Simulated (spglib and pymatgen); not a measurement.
Space group Cmcm (No. 63); a = 4.1574 Å, b = 16.3136 Å, c = 4.0413 Å, α = β = γ = 90.00°

```tsv
atom	site	symmetry	x	y	z
Nd	4c	m2m	0.0000	0.1077	0.7500
Co	4c	m2m	0.0000	0.6818	0.2500
Si	4c	m2m	0.0000	0.2501	0.2500
Si	4c	m2m	0.0000	0.5441	0.2500
```

Question: Generate every atomic position in the conventional cell.

Answer: 16 atoms, in fractional coordinates:

| atom | x | y | z |
|---|---|---|---|
| Nd | 0.0000 | 0.1077 | 0.7500 |
| Nd | 0.0000 | 0.8923 | 0.2500 |
| Nd | 0.5000 | 0.3923 | 0.2500 |
| Nd | 0.5000 | 0.6077 | 0.7500 |
| Co | 0.0000 | 0.3182 | 0.7500 |
| Co | 0.0000 | 0.6818 | 0.2500 |
| Co | 0.5000 | 0.1818 | 0.2500 |
| Co | 0.5000 | 0.8182 | 0.7500 |
| Si | 0.0000 | 0.2500 | 0.2500 |
| Si | 0.0000 | 0.7500 | 0.7500 |
| Si | 0.5000 | 0.2500 | 0.7500 |
| Si | 0.5000 | 0.7500 | 0.2500 |
| Si | 0.0000 | 0.4559 | 0.7500 |
| Si | 0.0000 | 0.5441 | 0.2500 |
| Si | 0.5000 | 0.0441 | 0.2500 |
| Si | 0.5000 | 0.9559 | 0.7500 |

Structure: Materials Project mp-5170, relaxed with DFT. Worked out with spglib and pymatgen to 0.01 Å.
